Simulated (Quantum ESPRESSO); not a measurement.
# A worked fit of the energy against the cutoff, with one run withheld: LiCl (I4mm, 2 atoms in the cell)

```xyz
2
Lattice="1.8227 -1.8227 2.5777 1.8227 1.8227 2.5777 -1.8227 -1.8227 2.5777" Properties=species:S:1:pos:R:3 pbc="T T T"
Li     0.0354    -0.0354     0.0000
Cl     0.0000    -3.6454     2.5777
```

Method of the run: PBEsol, SSSP 1.1.2 efficiency (PBE) pseudopotentials (plane waves; Quantum ESPRESSO 7.5).

Base settings: ecutwfc = 40 Ry; ecutrho = 320 Ry; occupations = smearing; smearing = fd; degauss = 0.0036749 Ry; input_dft = pbesol; potentials = {Li: li_pbe_v1.4.uspp.F.UPF, Cl: cl_pbe_v1.4.uspp.F.UPF}; K_POINTS = automatic 3 3 3 0 0 0; conv_thr = 1e-10 Ry; mixing_beta = 0.7.

The last step of the ladder, which sets the zero, is ecutwfc = 96 Ry.

The starting cell has typed, rounded lattice constants, without a prior relaxation at this level. Its lattice was rescaled by up to half a per cent. One atom was moved a little off its site on purpose.

An empirical form for the window shown: the miss falls exponentially with the largest wave vector, which goes as √cutoff: ln(ΔF) = a + b·√cutoff.

| ecutwfc | √cutoff (√Ry) | F less the last step's (meV/atom) | ln of it |
|---|---|---|---|
| 18 Ry | 4.243 | 786.90 | 6.668 |
| 20 Ry | 4.472 | 393.34 | 5.975 |
| 22 Ry | 4.690 | ? | ? |
| 24 Ry | 4.899 | 100.73 | 4.612 |
| 28 Ry | 5.292 | 23.01 | 3.136 |

Problem. Fit the line to the 4 rows given and predict the withheld one.

Solution. Means: x̄ = 4.7265, ȳ = 5.0978. Σ(x − x̄)(y − ȳ) = -2.176 and Σ(x − x̄)² = 0.6481, so b = -3.357 and a = ȳ − b·x̄ = 20.965; ΔF halves for each 0.21 in √cutoff. The largest residual of the fitted rows is 0.093. At x = 4.690 the line gives 5.221, that is 185 meV/atom. The run gave 189.59 meV/atom, a miss of 4.59 meV/atom (2 %). The table is a window of a longer ladder. The rows were chosen because the form fits them, the withheld one included, so this shows the method and is no test of the form.

Left out of this page: 10 runs of the series outside the window shown, repeating another row's setting, or not comparable.
